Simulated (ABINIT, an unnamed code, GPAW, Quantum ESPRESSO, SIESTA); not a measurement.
Code comparison for Be3Fe (P1, 4 atoms in the cell)

Self-consistent single point.

```yaml
crystal:
  lattice:
    - [3.23900, 0.00000, 0.00000]
    - [0.00000, 3.23900, 0.00000]
    - [0.00000, 0.00000, 3.23900]
  atoms:
    - { symbol: Be, position: [0.00634, 0.49949, 0.49939] }
    - { symbol: Be, position: [0.49241, 0.00658, 0.50304] }
    - { symbol: Be, position: [0.49539, 0.50074, 0.99352] }
    - { symbol: Fe, position: [0.00586, 0.99318, 0.00404], spin: 4.0 }
```
(The spins are starting values, not results.)

Shared settings, as the unnamed code writes them: kpoints.mp_grid.grid = 6 6 6; scf.occupations.method = gaussian; scf.occupations.width = 0.2 eV. Potentials and cutoffs stand in the table.

```csv
code,model,pressure (GPa),largest force (eV/Å),size of the net moment (μB/atom),cutoff
Quantum ESPRESSO,"LDA (PZ), PSlibrary ultrasoft (LDA) pseudopotentials",-8.47,0.546,0.34,55 Ry
unnamed code,"LDA (PW92), PAW files made with PBE",-9.10,0.538,0.36,default
SIESTA,"LDA PW92, numerical atomic orbitals TZP, PseudoDojo LDA standard norm-conserving potentials (rewritten from UPF to PSML)",-12.64,0.579,0.39,grid 350 Ry
ABINIT,"LDA (PW92), PAW (JTH v2.0 LDA PAW)",-9.74,0.541,0.36,30 Ha
GPAW,"LDA (Perdew-Wang 92), GPAW PAW datasets LDA (gpaw-data 1.0.1)",-7.91,0.547,0.36,800 eV
```

Size of the force on each atom (eV/Å): Sizes of forces hide their directions.

```tsv
code	Be1	Be2	Be3	Fe4
Quantum ESPRESSO	0.189	0.394	0.325	0.546
unnamed code	0.184	0.387	0.319	0.538
SIESTA	0.214	0.434	0.356	0.579
ABINIT	0.185	0.389	0.321	0.541
GPAW	0.189	0.394	0.325	0.547
```

On the unnamed code's run: with one magnetic atom in the cell only a parallel order is possible.

The spread over the programs that give each value: pressure within 4.73 GPa; largest force within 0.041 eV/Å; size of the net moment within 0.05 μB/atom.

SIESTA uses small atom-centred bases, whose incompleteness enters pressures, forces and empty levels differently from a plane-wave cutoff. The unnamed code's pressure is given at a fixed set of plane waves, as the other plane-wave codes print theirs; with its correction for the finite basis it is -9.05 GPa. The same LDA comes in different parametrisations, which differ slightly. In the pressure, SIESTA (by 3.86) lies more than 1 GPa from the median of the plane-wave programs.

The starting cell comes from a database of computed structures (which also holds hypothetical and non-ambient phases and stackings), without a prior relaxation at this level. Its atoms were displaced at random from the sites of space group no. 221.

Keys are those of the unnamed code.
